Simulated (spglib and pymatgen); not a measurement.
Al12Tc: cubic, a = 7.4689 Å, b = 7.4689 Å, c = 7.4689 Å, α = 90.00°, β = 90.00°, γ = 90.00°.

Task: Compute d for (-1 3 3) and (-2 0 3) and their interplanar angle.

Result: d(-1 3 3) = 1.713 Å, d(-2 0 3) = 2.072 Å, angle between normals 45.6°; both lie in the zone [3 -1 2].

Task: Give the spacings of the planes (013) and (120) and the angle between them.

Result: d(013) = 2.362 Å, d(120) = 3.340 Å, angle between normals 73.6°; both lie in the zone [-6 3 -1].

Task: Give the spacings of the planes (1 1 -1) and (130) and the angle between them.

Result: d(1 1 -1) = 4.312 Å, d(130) = 2.362 Å, angle between normals 43.1°; both lie in the zone [3 -1 2].

The structure is the DFT-relaxed one (GGA, GGA+U or r2SCAN) of Materials Project entry mp-16719. Worked out with spglib and pymatgen to 0.01 Å.
